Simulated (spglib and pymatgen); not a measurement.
Space group Pnma (No. 62); a = 6.922 Å, b = 4.450 Å, c = 7.561 Å, α = β = γ = 90.00°

| atom | site | symmetry | x | y | z |
|---|---|---|---|---|---|
| Lu | 4c | .m. | 0.0131 | 0.7500 | 0.2978 |
| Co | 4c | .m. | 0.1963 | 0.2500 | 0.0835 |
| Sn | 4c | .m. | 0.3063 | 0.2500 | 0.4122 |

Question: How many optical modes are there at Γ, of which symmetry, and which show in IR and Raman spectra?

Answer: Point group mmm, 12 atoms in the primitive cell, 36 modes. Γ = 6Ag + 3B1g + 6B2g + 3B3g + 3Au + 6B1u + 3B2u + 6B3u. Acoustic: B1u + B2u + B3u. IR active: 5B1u + 2B2u + 5B3u. Raman active: 6Ag + 3B1g + 6B2g + 3B3g. Silent: 3Au. (Labels as in phonopy's character tables, standard setting.)

The structure is the DFT-relaxed one (GGA, GGA+U or r2SCAN) of Materials Project entry mp-1102047. Worked out with spglib and pymatgen to 0.01 Å.
